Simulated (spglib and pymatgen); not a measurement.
```yaml
crystal:
  lattice:
    - [-3.69934, 3.69934, 3.69934]
    - [3.69934, -3.69934, 3.69934]
    - [3.69934, 3.69934, -3.69934]
  atoms:
    - { symbol: Sr, position: [0.00000, 0.00000, 0.00000] }
    - { symbol: Mn, position: [0.50000, 0.00000, 0.00000] }
    - { symbol: Mn, position: [0.00000, 0.50000, 0.00000] }
    - { symbol: Mn, position: [0.50000, 0.50000, 0.50000] }
    - { symbol: Mn, position: [0.00000, 0.00000, 0.50000] }
    - { symbol: Mn, position: [0.50000, 0.50000, 0.00000] }
    - { symbol: Mn, position: [0.00000, 0.50000, 0.50000] }
    - { symbol: Mn, position: [0.50000, 0.00000, 0.50000] }
    - { symbol: O, position: [0.31154, 0.13107, 0.81953] }
    - { symbol: O, position: [0.68846, 0.86893, 0.18047] }
    - { symbol: O, position: [0.31154, 0.49201, 0.18047] }
    - { symbol: O, position: [0.68846, 0.50799, 0.81953] }
    - { symbol: O, position: [0.81953, 0.31154, 0.13107] }
    - { symbol: O, position: [0.18047, 0.68846, 0.86893] }
    - { symbol: O, position: [0.18047, 0.31154, 0.49201] }
    - { symbol: O, position: [0.81953, 0.68846, 0.50799] }
    - { symbol: O, position: [0.13107, 0.81953, 0.31154] }
    - { symbol: O, position: [0.86893, 0.18047, 0.68846] }
    - { symbol: O, position: [0.49201, 0.18047, 0.31154] }
    - { symbol: O, position: [0.50799, 0.81953, 0.68846] }
```

Task: Convert this structure to an XYZ file.

Result: 
```xyz
20
Lattice="-3.6993 3.6993 3.6993 3.6993 -3.6993 3.6993 3.6993 3.6993 -3.6993" Properties=species:S:1:pos:R:3 pbc="T T T"
Sr     0.0000     0.0000     0.0000
Mn    -1.8497     1.8497     1.8497
Mn     1.8497    -1.8497     1.8497
Mn     1.8497     1.8497     1.8497
Mn     1.8497     1.8497    -1.8497
Mn     0.0000     0.0000     3.6993
Mn     3.6993     0.0000     0.0000
Mn     0.0000     3.6993     0.0000
O      2.3641     3.6993    -1.3944
O      1.3352     0.0000     5.0937
O      1.3352     0.0000     2.3050
O      2.3641     3.6993     1.3944
O     -1.3944     2.3641     3.6993
O      5.0937     1.3352     0.0000
O      2.3050     1.3352     0.0000
O      1.3944     2.3641     3.6993
O      3.6993    -1.3944     2.3641
O      0.0000     5.0937     1.3352
O      0.0000     2.3050     1.3352
O      3.6993     1.3944     2.3641
```

Coordinates from mp-1105343 of the Materials Project (computed, not measured). (spglib and pymatgen; tolerance 0.01 Å.)
